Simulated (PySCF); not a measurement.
Gas-phase reaction: 2 AlCl₂F + 2 F ⇌ 2 AlClF₂ + Cl₂

Energies from PySCF, thermal terms from the rigid-rotor harmonic-oscillator model, ideal gas at 1 bar. 'Table' is the NASA 1993 thermochemical table (part measured, part estimated). † marks an energy on the PBE0/def2-TZVP geometry and frequencies. MP2 freezes the core. Open shells (unrestricted): F (multiplicity 2); the rest are closed-shell singlets. Spin-orbit splitting is ignored; it lowers the true energy and changes the entropy of F. MP2 isn't extrapolated to the basis-set limit. The table's entry may be an old estimate for AlCl₂F, AlClF₂ (not checked at source).

MP2/def2-TZVPP† gives ΔH°(298 K) = -586.0 kJ.

Task: What does MP2/def2-SVP† give, and where does the table lie?

Result: MP2/def2-SVP†: -512.4 kJ. Table: -575.5 kJ.
